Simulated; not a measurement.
## Identify the compound from its spectrum

Method: LDA, independent particles, without spin-orbit coupling, line width 0.05 eV (Gaussian); metals get a typed carrier damping. The response is along the first axis of the cell.

(E (eV), absorbance (%)): (0.50, 7.76), (1.00, 4.54), (1.50, 7.70), (2.00, 13.29), (2.50, 22.25), (3.00, 24.07), (3.50, 17.23), (4.00, 18.55), (4.50, 16.95), (5.00, 15.89), (5.50, 12.41), (6.00, 13.34), (6.50, 15.47), (7.00, 14.32), (7.50, 12.98), (8.00, 19.33)

**Question.** All candidates were run at this level. Which one is shown?
A. NbTeN sheet (P4/nmm)
B. Te2Pt sheet (P-3m1)
C. AsN sheet (P3m1)

**Answer.** A. NbTeN sheet (P4/nmm): a metal, with a Drude term, main peak of the conductivity above 1 eV at 3.14 eV. The others: AsN sheet (P3m1), least direct gap 2.49 eV, static polarisability 2.84 Å, strongest peak along the first axis at 5.31 eV; Te2Pt sheet (P-3m1), least direct gap 0.99 eV, static polarisability 13.52 Å, strongest peak along the first axis at 5.10 eV.

Cells made by substitution are models, which may or may not match a known phase.

Measured cost of this study's runs, whether or not they are used above (cutoff 420 eV), on shared hosts:

| run | level | formula | atoms | k-mesh | dense mesh | hardware | wall time |
| --- | --- | --- | --- | --- | --- | --- | --- |
| cell relaxation | PBE | NbTeN | 6 | 8×8×1 | – | 4 threads of Intel Xeon Platinum 8488C (Sapphire Rapids) | 39 s |
| SCF and bands | PBE | NbTeN | 6 | 8×8×1 | – | 4 threads of Intel Xeon Platinum 8488C (Sapphire Rapids) | 6.4 s |
| SCF and optical response | LDA | NbTeN | 6 | 10×10×1 | 14×14×1 | 4 threads of Intel Xeon Platinum 8488C (Sapphire Rapids) | 69 s |
| cell relaxation | PBE | AsN | 2 | 10×10×1 | – | 4 threads of Intel Xeon Platinum 8488C (Sapphire Rapids) | 12 s |
| SCF and bands | PBE | AsN | 2 | 10×10×1 | – | 4 threads of Intel Xeon Platinum 8488C (Sapphire Rapids) | 2.5 s |
| SCF and optical response | LDA | AsN | 2 | 10×10×1 | 18×18×1 | 4 threads of Intel Xeon Platinum 8488C (Sapphire Rapids) | 13 s |
| cell relaxation | PBE | Te2Pt | 3 | 8×8×1 | – | 4 threads of Arm Neoverse V2 | 7.3 s |
| SCF and bands | PBE | Te2Pt | 3 | 8×8×1 | – | 4 threads of Arm Neoverse V2 | 2.9 s |
| SCF and optical response | LDA | Te2Pt | 3 | 8×8×1 | 15×15×1 | 4 threads of Arm Neoverse V2 | 26 s |
